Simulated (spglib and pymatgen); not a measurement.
Simulated powder pattern, Cu Kα1, λ = 1.54056 Å (kinematic, ideal powder, no thermal factors, no anomalous dispersion; the 14 strongest lines at most, above 1 %, up to 2θ = 90°):

| 2θ (°) | I/Imax (%) |
|---|---|
| 25.27 | 100 |
| 27.85 | 24 |
| 31.24 | 70 |
| 31.29 | 42 |
| 34.86 | 24 |
| 37.96 | 28 |
| 38.54 | 25 |
| 40.60 | 85 |
| 40.64 | 49 |
| 43.55 | 32 |
| 46.65 | 35 |
| 51.89 | 23 |
| 57.25 | 15 |
| 61.83 | 21 |

Problem. Which structure gives this pattern?
A. Tm(BRh)4, P4₂/nmc, origin choice 1 (No. 137), a = b = 5.3259 Å, c = 7.4452 Å, α = β = γ = 90.00°
B. Tm(BIr)4, P4₂/nmc, origin choice 1 (No. 137), a = b = 5.3735 Å, c = 7.4087 Å, α = β = γ = 90.00°
C. Tm3Ni13B2, P6/mmm (No. 191), a = b = 4.9202 Å, c = 10.9328 Å, α = β = 90.00°, γ = 120.00°
D. TmB4Ru, Pbam (No. 55), a = 5.9090 Å, b = 11.4236 Å, c = 3.5210 Å, α = β = γ = 90.00°

Solution. D, TmB4Ru, Pbam (No. 55), a = 5.9090 Å, b = 11.4236 Å, c = 3.5210 Å, α = β = γ = 90.00°

Other candidates: Tm3Ni13B2, DFT-relaxed, Materials Project mp-1188278; Tm(BRh)4, DFT-relaxed, Materials Project mp-1105638; Tm(BIr)4, DFT-relaxed, Materials Project mp-1178924.

Structure: Materials Project mp-971813, relaxed with DFT. Analysis: spglib and pymatgen, 0.01 Å.
